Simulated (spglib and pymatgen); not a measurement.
A powder of Ba(InTe$_{2}$)$_{2}$ is tetragonal.

Simulated powder pattern, Ag Kα, λ = 0.560885 Å (kinematic, ideal powder, no thermal factors, no anomalous dispersion; the 18 strongest lines at most, above 1 %, up to 2θ = 30°):

```tsv
2θ (°)	I/Imax (%)
5.21	28
5.80	19
9.39	100
10.44	40
11.62	91
14.74	23
15.69	16
15.81	26
15.89	36
16.54	16
17.32	18
17.98	12
20.39	18
20.84	12
22.26	12
23.45	12
25.18	19
28.76	10
```

Q: Index the lines and give the lattice centring and cell parameters.

A: Centring I, a = b = 8.7183 Å, c = 7.1784 Å, α = β = γ = 90.00°. Lines: 5.21° (110), 5.80° (101), 9.39° (211), 10.44° (220), 11.62° (202), 14.74° (312), 15.69° (330), 15.81° (213), 15.89° (411), 16.54° (420), 17.32° (402), 17.98° (004), 20.39° (413), 20.84° (224), 22.26° (600), 23.45° (532), 25.18° (622), 28.76° (604). The structure behind the pattern has space group I422 (No. 97); the lines alone need not fix it.

Structure: Materials Project mp-33985, relaxed with DFT. By spglib and pymatgen, symprec 0.01 Å.
